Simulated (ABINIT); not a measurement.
## Worked example: self-consistent single point of Nb (Im-3m, 1 atom in the cell) in ABINIT

Method of the run: PBE, norm-conserving pseudopotentials (PseudoDojo nc-sr-05 PBE standard) (plane waves; ABINIT).

Input as run:

```
# Nb, PseudoDojo nc-sr-05 PBE standard
pp_dirpath "./"
pseudos "Nb.upf"
acell 3*1.0
rprim
        -3.1817262069    3.1817262069    3.1817262069
         3.1817262069   -3.1817262069    3.1817262069
         3.1817262069    3.1817262069   -3.1817262069
natom 1
ntypat 1
znucl 41
typat 1
xcart
         0.0000000000    0.0000000000    0.0000000000
      Angstrom
ecut 82 Ry
occopt 3
tsmear 0.1 eV
nband 12
kptopt 1
ngkpt 11 11 11
nshiftk 1
shiftk 0 0 0
nstep 80
toldfe 1.0e-09
prtwf 0
prtden 0
```

Log, with long lists cut:

```
 Symmetries : space group Im -3 m (#229); Bravais cI (body-center cubic)

 -outvars: echo values of preprocessed input variables --------
            acell      1.0000000000E+00  1.0000000000E+00  1.0000000000E+00 Bohr
             ecut      4.10000000E+01 Hartree
              ixc     -101130
         kptrlatt       11    0    0      0   11    0      0    0   11
          kptrlen      6.06200259E+01
            natom           1
            nband          12
            ngfft          32      32      32
             nkpt          56
            nstep          80
             nsym          48
           ntypat           1
           occopt           3
            rprim     -3.1817262069E+00  3.1817262069E+00  3.1817262069E+00
                       3.1817262069E+00 -3.1817262069E+00  3.1817262069E+00
                       3.1817262069E+00  3.1817262069E+00 -3.1817262069E+00
          spgroup         229
           toldfe      1.00000000E-09 Hartree
           tsmear      3.67493254E-03 Hartree
            typat      1
            znucl       41.00000

== DATASET  1 ==================================================================

 Real(R)+Recip(G) space primitive vectors, cartesian coordinates (Bohr,Bohr^-1):
 R(1)= -3.1817262  3.1817262  3.1817262  G(1)=  0.0000000  0.1571474  0.1571474
 R(2)=  3.1817262 -3.1817262  3.1817262  G(2)=  0.1571474  0.0000000  0.1571474
 R(3)=  3.1817262  3.1817262 -3.1817262  G(3)=  0.1571474  0.1571474  0.0000000
 Unit cell volume ucvol=  1.2883931E+02 bohr^3
 Angles (23,13,12)=  1.09471221E+02  1.09471221E+02  1.09471221E+02 degrees

 getcut: wavevector=  0.0000  0.0000  0.0000  ngfft=  32  32  32
         ecut(hartree)=     41.000   => boxcut(ratio)=   2.01648

12 -101130 2 -1 1680                          pspcod,pspxc,lmax,lloc,mmax
     nproj     2     2     2

   2.04165806E+02                                ecore*ucvol(ha*bohr**3)

_setup2: Arith. and geom. avg. npw (full set) are    1615.460    1615.441

--- !BeginCycle
solver: {iscf: 7, nstep: 80, nline: 4, wfoptalg: 0, }
tolerances: {toldfe: 1.00E-09, }
...

     iter   Etot(hartree)      deltaE(h)  residm     vres2
 ETOT  1  -62.251051639182    -6.225E+01 2.359E-01 8.853E+01
 ETOT  2  -62.283497759027    -3.245E-02 2.441E-02 1.271E+01
 ETOT  3  -62.286003111017    -2.505E-03 4.054E-03 3.740E-03
 ETOT  4  -62.286004614648    -1.504E-06 4.872E-03 4.680E-05
 ETOT  5  -62.286004621839    -7.191E-09 2.217E-03 6.480E-07
 ETOT  6  -62.286004621942    -1.024E-10 2.850E-03 2.675E-10
 ETOT  7  -62.286004621941     4.121E-13 6.120E-04 3.289E-12

 At SCF step    7, etot is converged :
  for the second time, diff in etot=  4.121E-13 < toldfe=  1.000E-09

 Cartesian components of stress tensor (hartree/bohr^3)
  sigma(1 1)=  2.51002953E-04  sigma(3 2)=  0.00000000E+00
  sigma(2 2)=  2.51002953E-04  sigma(3 1)=  0.00000000E+00
  sigma(3 3)=  2.51002953E-04  sigma(2 1)=  0.00000000E+00

 ----iterations are completed or convergence reached----

 reduced coordinates (array xred) for    1 atoms
       0.000000000000      0.000000000000      0.000000000000
 cartesian forces (eV/Angstrom) at end:
    1     -0.00000000000000    -0.00000000000000    -0.00000000000000
 frms,max,avg= 0.0000000E+00 0.0000000E+00   0.000E+00  0.000E+00  0.000E+00 e/A
 length scales=  1.000000000000  1.000000000000  1.000000000000 bohr
              =  0.529177208590  0.529177208590  0.529177208590 angstroms
 Fermi (or HOMO) energy (hartree) =   0.49563   Average Vxc (hartree)=  -0.46104
 Eigenvalues (hartree) for nkpt=  56  k points:
 kpt#   1, nband= 12, wtk=  0.00075, kpt=  0.0000  0.0000  0.0000 (reduced coord)
  -1.50478   -0.60178   -0.60178   -0.60178    0.28250    0.50947    0.50947    0.50947
   0.60930    0.60930    1.01468    1.01468
      occupation numbers for kpt#   1
   2.00000    2.00000    2.00000    2.00000    2.00000    0.04514    0.04514    0.04514
   0.00000    0.00000    0.00000    0.00000
 prteigrs : prtvol=0 or 1, do not print more k-points.

--- !EnergyTerms
comment             : Components of total free energy in Hartree
kinetic             :  1.80918126499021E+01
hartree             :  7.80771021336360E+00
xc                  : -1.30364021736562E+01
Ewald energy        : -4.83252182127702E+01
psp_core            :  1.58465454575510E+00
local_psp           : -3.61606541234953E+01
non_local_psp       :  7.75409521727272E+00
internal            : -6.22840018836282E+01
'-kT*entropy'       : -2.00273831288190E-03
total_energy        : -6.22860046219411E+01
total_energy_eV     : -1.69488838087337E+03
band_energy         : -4.54140411404810E+00
...

-Cartesian components of stress tensor (GPa)         [Pressure= -7.3848E+00 GPa]
- sigma(1 1)=  7.38476060E+00  sigma(3 2)=  0.00000000E+00
- sigma(2 2)=  7.38476060E+00  sigma(3 1)=  0.00000000E+00
- sigma(3 3)=  7.38476060E+00  sigma(2 1)=  0.00000000E+00

 Calculation completed.
```

The run converged in 7 iterations.

The starting cell comes from a database of computed structures (which also holds hypothetical and non-ambient phases and stackings), without a prior relaxation at this level. Its lattice was rescaled by a random factor within 2.5 % of one. Spin polarisation is off. With a pressure of about -7 GPa the cell is away from its equilibrium volume at this level.
